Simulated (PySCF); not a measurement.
Gas-phase reaction: SO₂ + H₂ → H₂S + O₂

Energies from PySCF, thermal terms from the rigid-rotor harmonic-oscillator model, ideal gas at 1 bar. The comparison is the NASA 1993 polynomial table, which mixes measured and estimated data. † marks an energy on the PBE0/def2-TZVP geometry and frequencies. MP2 freezes the core. Open shells (unrestricted): O₂ (multiplicity 3); the rest are closed-shell singlets. MP2 isn't extrapolated to the basis-set limit.

MP2/def2-TZVPP† gives ΔH°(298 K) = 289.6 kJ.

Problem. What does MP2/def2-SVP† give, and where does the table lie?

Solution. MP2/def2-SVP†: 151.8 kJ. Table: 276.3 kJ.
